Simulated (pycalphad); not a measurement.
Source of the numbers: pycalphad with the COST 507 light-alloy database (1999); pressure 1 atm. The database dates from 1999; later assessments differ in places, in temperatures and in the compounds included. Amounts are mole fractions of atoms.

Question: Give the equilibrium state of Cr-56Al (at.%) at 1407 °C.

Answer: liquid, fraction 0.936, with 57.1 Al at.%; bcc, fraction 0.064, with 40.4 Al at.%.

Question: Give the equilibrium state of Cr-56Al (at.%) at 1127 °C.

Answer: AL8CR5_H, fraction 0.706, with 61.5 Al at.%; bcc, fraction 0.294, with 42.7 Al at.%.

Database names, with the compositions (at.%) that they take in these runs: AL8CR5_H: Al 62 Cr 38.
